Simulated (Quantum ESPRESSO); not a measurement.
# Electric field gradients in BaH4O3

```yaml
crystal:
  lattice:
    - [3.93115, 0.00000, 0.00000]
    - [0.00000, 6.28137, 0.00000]
    - [0.00000, 0.00000, 6.89446]
  atoms:
    - { symbol: Ba, position: [0.00000, 0.64752, 0.75301] }
    - { symbol: Ba, position: [0.00000, 0.35248, 0.25301] }
    - { symbol: H, position: [0.50000, 0.30261, 0.61051] }
    - { symbol: H, position: [0.50000, 0.69739, 0.11051] }
    - { symbol: H, position: [0.50000, 0.98570, 0.58371] }
    - { symbol: H, position: [0.50000, 0.01430, 0.08371] }
    - { symbol: H, position: [0.20064, 0.12486, 0.80989] }
    - { symbol: H, position: [0.79936, 0.87514, 0.30989] }
    - { symbol: H, position: [0.79936, 0.12486, 0.80989] }
    - { symbol: H, position: [0.20064, 0.87514, 0.30989] }
    - { symbol: O, position: [0.00000, 0.20394, 0.86466] }
    - { symbol: O, position: [0.00000, 0.79606, 0.36466] }
    - { symbol: O, position: [0.50000, 0.56590, 0.03659] }
    - { symbol: O, position: [0.50000, 0.43410, 0.53659] }
    - { symbol: O, position: [0.50000, 0.97244, 0.72364] }
    - { symbol: O, position: [0.50000, 0.02756, 0.22364] }
```
The geometry is a computed Materials Project entry, not a measured one. It is BaH4O3 in Pmc2₁; whether this form has been observed was not checked. Stability against distortions was not tested. Forces on the atoms reach 0.35 eV/Å at this level.

Computed: field gradients by the PAW reconstruction of the field gradient on a scalar-relativistic PBE ground state (a modified build of Quantum ESPRESSO, JTH datasets), 30 Ha, k-mesh 6×4×4 through Γ.

```
site                    site symmetry  Vzz (a.u.)   η_Q   ∣C_Q∣ (MHz)
----------------------  -------------  ----------  ----  ------------
Ba (atoms 1, 2)                     m       0.908  0.52  52.3 (¹³⁷Ba)
H1 (atoms 3, 4)                     m       0.445  0.00     0.30 (²H)
H2 (atoms 5, 6)                     m       0.456  0.01     0.31 (²H)
H3 (atoms 7, 8, 9, 10)              1       0.264  0.12     0.18 (²H)
O1 (atoms 11, 12)                   m      -1.072  0.86    6.45 (¹⁷O)
O2 (atoms 13, 14)                   m       1.271  0.05    7.64 (¹⁷O)
O3 (atoms 15, 16)                   m       1.316  0.04    7.92 (¹⁷O)
```

Quadrupole moments taken as inputs (sizes, barn, from the tables of PySCF and pymatgen): ¹³⁷Ba 0.245, ²H 0.00286, ¹⁷O 0.0256.

Principal values are ordered |Vxx| ≤ |Vyy| ≤ |Vzz|, η = (Vxx − Vyy)/Vzz, and C_Q = eQVzz/h is given by its size. Cores are frozen. Against all-electron runs on small test molecules, this scheme's |Vzz| missed by −3 to +1 % on H, −2 to +6 % on O. Ba had no test against all-electron runs. Spin–orbit coupling is left out, a limit on Ba. Static lattice: thermal averaging is not included.
